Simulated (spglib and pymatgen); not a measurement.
This cell was written in a non-standard basis with a shifted origin.

```cif
data_Eu4In2Pt4
_chemical_formula_sum 'Eu4 In2 Pt4'
_space_group_name_H-M_alt 'P 1'
_space_group_IT_number 1
_cell_length_a 5.88825
_cell_length_b 11.44730
_cell_length_c 5.88826
_cell_angle_alpha 51.705
_cell_angle_beta 120.484
_cell_angle_gamma 128.295
loop_
_space_group_symop_operation_xyz
  'x, y, z'
loop_
_atom_site_label
_atom_site_type_symbol
_atom_site_fract_x
_atom_site_fract_y
_atom_site_fract_z
_atom_site_occupancy
Eu1 Eu 0.63802 0.85297 0.65110 1
Eu2 Eu 0.13874 0.64935 0.15038 1
Eu3 Eu 0.93306 0.14935 0.94470 1
Eu4 Eu 0.43234 0.35297 0.44542 1
In1 In 0.68538 0.25116 0.19774 1
In2 In 0.88570 0.75116 0.39806 1
Pt1 Pt 0.51293 0.50295 0.79603 1
Pt2 Pt 0.05815 0.49937 0.79977 1
Pt3 Pt 0.28367 0.99937 0.02529 1
Pt4 Pt 0.28741 0.00295 0.57051 1
```

### Question
Reduce this cell to its standard setting and name the space group.

### Answer
Monoclinic, point group 2/m, Pearson symbol mS20; the primitive cell holds 10 atoms. Sites, in one of the equivalent choices of origin:

Space group C2/c (No. 15); a = 10.2236 Å, b = 5.8451 Å, c = 8.2750 Å, α = 90.00°, β = 104.36°, γ = 90.00°

| atom | site | symmetry | x | y | z |
|---|---|---|---|---|---|
| Eu | 8f | 1 | 0.1478 | 0.3528 | 0.1482 |
| In | 4e | 2 | 0.0000 | 0.1498 | 0.7500 |
| Pt | 8f | 1 | 0.1372 | 0.1372 | 0.5018 |

Structure: Materials Project mp-1095035, relaxed with DFT. Analysis: spglib and pymatgen, 0.01 Å.
